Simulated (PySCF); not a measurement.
Gas-phase reaction: Al + AlO = Al₂O

Computed with PySCF and rigid-rotor harmonic-oscillator thermochemistry at 1 bar. The comparison is the NASA 1993 polynomial table, which mixes measured and estimated data. After a fit of one offset per element over all species, the range-separated, M06-2X, PBE0/def2-QZVP and CCSD(T)/def2-TZVPP enthalpies, where run, lie to one side of the table for Al₂O (-34 kJ/mol): a fault of the table's entry, another state or a shared error of the levels is possible; this was not checked at source. S°(298 K) at PBE0/def2-TZVP differs from the NASA 1993 table for Al₂O (+6 J/mol/K); whether the harmonic model or the table's entry is off was not settled. † marks an energy on the PBE0/def2-TZVP geometry and frequencies; other levels use their own. 6-31G* has spherical d functions here. Open shells (unrestricted): Al (multiplicity 2, electronic degeneracy 6), AlO (multiplicity 2); the rest are closed-shell singlets. Spin-orbit splitting is ignored; it lowers the true energy and changes the entropy of Al. B3LYP is the form with VWN-RPA correlation. The harmonic model lacks anharmonicity and excited electronic states, which grow with temperature; levels with a mode under 35 cm⁻¹ are left out. Soft modes under 120 cm⁻¹ make the harmonic entropy rough for Al₂O. The table's entry may be an old estimate for AlO, Al₂O (not checked at source).

log10 K (1 bar standard state):

| T (K) | table | B3LYP/6-31G* | BLYP/def2-TZVP† | M06-2X/def2-TZVP† |
|---|---|---|---|---|
| 1200 | 16.8 | 16.5 | 15.5 | 18.7 |
| 1400 | 13.5 | 13.3 | 12.3 | 15.1 |
| 1600 | 11.0 | 10.8 | 10.0 | 12.5 |
| 1800 | 9.0 | 9.0 | 8.2 | 10.4 |
| 2000 | 7.4 | 7.4 | 6.8 | 8.7 |
Ten kJ in ΔG° is worth 0.44 decades in K at 1200 K and 0.26 at 2000 K.
